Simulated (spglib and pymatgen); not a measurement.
## V$_{2}$O$_{5}$: a form to analyse

Space group Pnma (No. 62); a = 9.984 Å, b = 3.572 Å, c = 9.972 Å, α = 90.00°, β = 90.00°, γ = 90.00°

```tsv
atom	site	symmetry	x	y	z
V	4c	.m.	0.1252	0.7500	0.0154
V	4c	.m.	0.0704	0.2500	0.6048
O	4c	.m.	0.0039	0.7500	0.2534
O	4c	.m.	0.4366	0.2500	0.0433
O	4c	.m.	0.0709	0.2500	0.0355
O	4c	.m.	0.2902	0.2500	0.3801
O	4c	.m.	0.2441	0.2500	0.6398
```

Question: Which lines does a powder of this crystal give with Cu Kα1 radiation (λ = 1.54056 Å)?

Answer: Simulated powder pattern, Cu Kα1, λ = 1.54056 Å (kinematic, ideal powder, no thermal factors, no anomalous dispersion; the 30 strongest lines at most, above 1 %, up to 2θ = 90°):

```tsv
2θ (°)	I/Imax (%)	hkl
17.75	30	(200)
17.78	100	(002)
19.87	18	(201)
19.89	34	(102)
26.48	29	(011)
27.97	90	(111)
28.25	35	(301)
28.27	31	(103)
32.06	13	(211)
32.07	27	(112)
32.31	33	(302)
32.33	7.0	(203)
35.74	17	(212)
40.38	22	(402)
44.23	11	(410)
45.42	14	(304)
46.39	15	(105)
48.05	25	(214)
49.11	6.6	(502)
51.09	30	(020)
54.53	8.0	(022)
58.29	6.8	(414)
59.40	6.7	(321)
59.42	6.4	(123)
59.87	16	(513)
61.76	8.2	(322)
64.55	7.1	(216)
67.05	7.7	(422)
71.47	7.1	(125)
71.88	9.2	(515)
```

The structure is the DFT-relaxed one (GGA, GGA+U or r2SCAN) of Materials Project entry mp-25288. Worked out with spglib and pymatgen to 0.01 Å.
